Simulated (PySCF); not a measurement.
Gas-phase reaction: 3 CH3SiH = c-Si3H6 + C3H6 (cyclic)

Method: PySCF energies plus ideal-gas RRHO corrections (1 bar). † marks an energy on the PBE0/def2-TZVP geometry and frequencies. MP2 freezes the core. All species are closed-shell singlets. CH3SiH, c-Si3H6: computed as isolated molecules; such fragments, hydroxides, amides, oligomers or adducts are transient or little studied in the gas. MP2 isn't extrapolated to the basis-set limit.

ωB97X-V/def2-TZVP† gives ΔH°(298 K) = -350 kJ.

What do MP2/def2-TZVPP†, ωB97M-V/def2-TZVP†, BLYP/def2-TZVP† give?

MP2/def2-TZVPP†: -339 kJ; ωB97M-V/def2-TZVP†: -292 kJ; BLYP/def2-TZVP†: -262 kJ. For scale, ΔH°(298 K) is -350 kJ at this level, -292 kJ at ωB97M-V/def2-TZVP†, and runs from -407 to -257 kJ over the 20 levels computed.
